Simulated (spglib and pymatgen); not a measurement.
Space group P6/mmm (No. 191); a = b = 5.657 Å, c = 8.517 Å, α = β = 90.00°, γ = 120.00°

```tsv
atom	site	symmetry	x	y	z
La	2e	6mm	0.0000	0.0000	0.2864
B	2c	-6m2	0.3333	0.6667	0.0000
B	4h	3m.	0.3333	0.6667	0.3340
Rh	6i	2mm	0.5000	0.5000	0.1631
Rh	3g	mmm	0.5000	0.5000	0.5000
```

Task: Expand the sites to the full conventional cell.

Result: 17 atoms, in fractional coordinates:

| atom | x | y | z |
|---|---|---|---|
| La | 0.0000 | 0.0000 | 0.2864 |
| La | 0.0000 | 0.0000 | 0.7136 |
| B | 0.3333 | 0.6667 | 0.0000 |
| B | 0.6667 | 0.3333 | 0.0000 |
| B | 0.3333 | 0.6667 | 0.3340 |
| B | 0.3333 | 0.6667 | 0.6660 |
| B | 0.6667 | 0.3333 | 0.3340 |
| B | 0.6667 | 0.3333 | 0.6660 |
| Rh | 0.0000 | 0.5000 | 0.1631 |
| Rh | 0.0000 | 0.5000 | 0.8369 |
| Rh | 0.5000 | 0.0000 | 0.1631 |
| Rh | 0.5000 | 0.0000 | 0.8369 |
| Rh | 0.5000 | 0.5000 | 0.1631 |
| Rh | 0.5000 | 0.5000 | 0.8369 |
| Rh | 0.0000 | 0.5000 | 0.5000 |
| Rh | 0.5000 | 0.0000 | 0.5000 |
| Rh | 0.5000 | 0.5000 | 0.5000 |

The structure is the DFT-relaxed one (GGA, GGA+U or r2SCAN) of Materials Project entry mp-1223329. Worked out with spglib and pymatgen to 0.01 Å.
